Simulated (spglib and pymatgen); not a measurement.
SrOsO₃ in Pnma

Space group Pnma (No. 62); a = 5.5857 Å, b = 7.9701 Å, c = 5.6517 Å, α = β = γ = 90.00°

```tsv
atom	site	symmetry	x	y	z
Sr	4c	.m.	0.0244	0.2500	0.4967
Os	4a	-1	0.0000	0.0000	0.0000
O	4c	.m.	0.0058	0.7500	0.0695
O	8d	1	0.2839	0.0345	0.2170
```

Question: Expand the sites to the full conventional cell.

Answer: 20 atoms, in fractional coordinates:

```csv
atom,x,y,z
Sr,0.0244,0.2500,0.4967
Sr,0.4756,0.7500,0.9967
Sr,0.5244,0.2500,0.0033
Sr,0.9756,0.7500,0.5033
Os,0.0000,0.0000,0.0000
Os,0.0000,0.5000,0.0000
Os,0.5000,0.0000,0.5000
Os,0.5000,0.5000,0.5000
O,0.0058,0.7500,0.0695
O,0.4942,0.2500,0.5695
O,0.5058,0.7500,0.4305
O,0.9942,0.2500,0.9305
O,0.2161,0.5345,0.7170
O,0.2161,0.9655,0.7170
O,0.2839,0.0345,0.2170
O,0.2839,0.4655,0.2170
O,0.7161,0.5345,0.7830
O,0.7161,0.9655,0.7830
O,0.7839,0.0345,0.2830
O,0.7839,0.4655,0.2830
```

Structure: Materials Project mp-1105153, relaxed with DFT. (spglib and pymatgen; tolerance 0.01 Å.)
